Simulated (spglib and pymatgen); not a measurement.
# HoNi4B in P6/mmm

Space group P6/mmm (No. 191); a = b = 4.919 Å, c = 6.877 Å, α = β = 90.00°, γ = 120.00°

```tsv
atom	site	symmetry	x	y	z
Ho	1b	6/mmm	0.0000	0.0000	0.5000
Ho	1a	6/mmm	0.0000	0.0000	0.0000
Ni	6i	2mm	0.5000	0.5000	0.2086
Ni	2d	-6m2	0.3333	0.6667	0.5000
B	2c	-6m2	0.3333	0.6667	0.0000
```

The cell is strained by +2 % along [100]; perpendicular directions and fractional coordinates are kept.

Q: What space group results, and how do the sites split?

A: Orthorhombic, point group mmm (order 8, from 24), Pearson symbol oS24. Sites in one of the equivalent settings:

Space group Cmmm (No. 65); a = 5.0169 Å, b = 8.5191 Å, c = 6.8766 Å, α = β = γ = 90.00°

```tsv
atom	site	symmetry	x	y	z
Ho	2d	mmm	0.5000	0.5000	0.5000
Ho	2a	mmm	0.0000	0.0000	0.0000
Ni	8m	..2	0.2500	0.2500	0.2086
Ni	4l	mm2	0.0000	0.5000	0.2086
Ni	4j	m2m	0.5000	0.1667	0.5000
B	4i	m2m	0.0000	0.3333	0.0000
```

Structure: Materials Project mp-10398, relaxed with DFT. (spglib and pymatgen; tolerance 0.01 Å.)
